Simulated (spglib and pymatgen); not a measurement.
# YVO4 in I4₁/a

Space group I4₁/a, origin choice 1 (No. 88); a = b = 5.095 Å, c = 11.364 Å, α = β = γ = 90.00°

| atom | site | symmetry | x | y | z |
|---|---|---|---|---|---|
| Y | 4b | -4.. | 0.0000 | 0.0000 | 0.5000 |
| V | 4a | -4.. | 0.0000 | 0.0000 | 0.0000 |
| O | 16f | 1 | 0.2557 | 0.1461 | 0.0805 |

Task: List all atoms of the conventional cell.

Result: 24 atoms, in fractional coordinates:

```json
[
 {"atom": "Y", "x": "0.0000", "y": "0.0000", "z": "0.5000"},
 {"atom": "Y", "x": "0.0000", "y": "0.5000", "z": "0.7500"},
 {"atom": "Y", "x": "0.5000", "y": "0.0000", "z": "0.2500"},
 {"atom": "Y", "x": "0.5000", "y": "0.5000", "z": "0.0000"},
 {"atom": "V", "x": "0.0000", "y": "0.0000", "z": "0.0000"},
 {"atom": "V", "x": "0.0000", "y": "0.5000", "z": "0.2500"},
 {"atom": "V", "x": "0.5000", "y": "0.0000", "z": "0.7500"},
 {"atom": "V", "x": "0.5000", "y": "0.5000", "z": "0.5000"},
 {"atom": "O", "x": "0.1461", "y": "0.2443", "z": "0.3305"},
 {"atom": "O", "x": "0.1461", "y": "0.7443", "z": "0.9195"},
 {"atom": "O", "x": "0.2443", "y": "0.3539", "z": "0.5805"},
 {"atom": "O", "x": "0.2443", "y": "0.8539", "z": "0.6695"},
 {"atom": "O", "x": "0.2557", "y": "0.1461", "z": "0.0805"},
 {"atom": "O", "x": "0.2557", "y": "0.6461", "z": "0.1695"},
 {"atom": "O", "x": "0.3539", "y": "0.2557", "z": "0.8305"},
 {"atom": "O", "x": "0.3539", "y": "0.7557", "z": "0.4195"},
 {"atom": "O", "x": "0.6461", "y": "0.2443", "z": "0.4195"},
 {"atom": "O", "x": "0.6461", "y": "0.7443", "z": "0.8305"},
 {"atom": "O", "x": "0.7443", "y": "0.3539", "z": "0.1695"},
 {"atom": "O", "x": "0.7443", "y": "0.8539", "z": "0.0805"},
 {"atom": "O", "x": "0.7557", "y": "0.1461", "z": "0.6695"},
 {"atom": "O", "x": "0.7557", "y": "0.6461", "z": "0.5805"},
 {"atom": "O", "x": "0.8539", "y": "0.2557", "z": "0.9195"},
 {"atom": "O", "x": "0.8539", "y": "0.7557", "z": "0.3305"}
]
```

Structure: Materials Project mp-1102526, relaxed with DFT. Worked out with spglib and pymatgen to 0.01 Å.
